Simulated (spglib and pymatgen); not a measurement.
# HgS₂O₇ in P2₁/c

Space group P2₁/c (No. 14); a = 5.210 Å, b = 12.990 Å, c = 9.580 Å, α = γ = 90.00°, β = 120.52°

| atom | site | symmetry | x | y | z |
|---|---|---|---|---|---|
| Hg | 4e | 1 | 0.1462 | 0.1571 | 0.3286 |
| S | 4e | 1 | 0.3597 | 0.4790 | 0.1921 |
| S | 4e | 1 | 0.2581 | 0.8233 | 0.0910 |
| O | 4e | 1 | 0.3176 | 0.9413 | 0.1590 |
| O | 4e | 1 | 0.0247 | 0.1662 | 0.0571 |
| O | 4e | 1 | 0.2396 | 0.7636 | 0.2138 |
| O | 4e | 1 | 0.2271 | 0.3903 | 0.0883 |
| O | 4e | 1 | 0.5580 | 0.0602 | 0.3808 |
| O | 4e | 1 | 0.1970 | 0.5135 | 0.2685 |
| O | 4e | 1 | 0.4922 | 0.2969 | 0.4279 |

Do the factor-group analysis of the Γ-point phonons.

Point group 2/m, 40 atoms in the primitive cell, 120 modes. Γ = 30Ag + 30Bg + 30Au + 30Bu. Acoustic: Au + 2Bu. IR active: 29Au + 28Bu. Raman active: 30Ag + 30Bg. Silent: none. (Labels as in phonopy's character tables, standard setting.)

Structure: Materials Project mp-1200258, relaxed with DFT. (spglib and pymatgen; tolerance 0.01 Å.)
